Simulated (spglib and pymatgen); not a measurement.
Nd2Fe3CoSi4 structure problem

Nd2Fe3CoSi4: tetragonal, a = 3.9955 Å, b = 3.9955 Å, c = 9.7703 Å, α = 90.00°, β = 90.00°, γ = 90.00°.

Question: Give the spacings of the planes (-2 2 3) and (311) and the angle between them.

Answer: d(-2 2 3) = 1.296 Å, d(311) = 1.253 Å, angle between normals 110.8°; both lie in the zone [-1 11 -8].

Question: Compute d for (3 2 -2) and (-1 1 2) and their interplanar angle.

Answer: d(3 2 -2) = 1.081 Å, d(-1 1 2) = 2.446 Å, angle between normals 106.0°; both lie in the zone [6 -4 5].

Question: Compute d for (100) and (1 2 -1) and their interplanar angle.

Answer: d(100) = 3.995 Å, d(1 2 -1) = 1.758 Å, angle between normals 63.9°; both lie in the zone [012].

Coordinates from mp-1220405 of the Materials Project (computed, not measured). (spglib and pymatgen; tolerance 0.01 Å.)
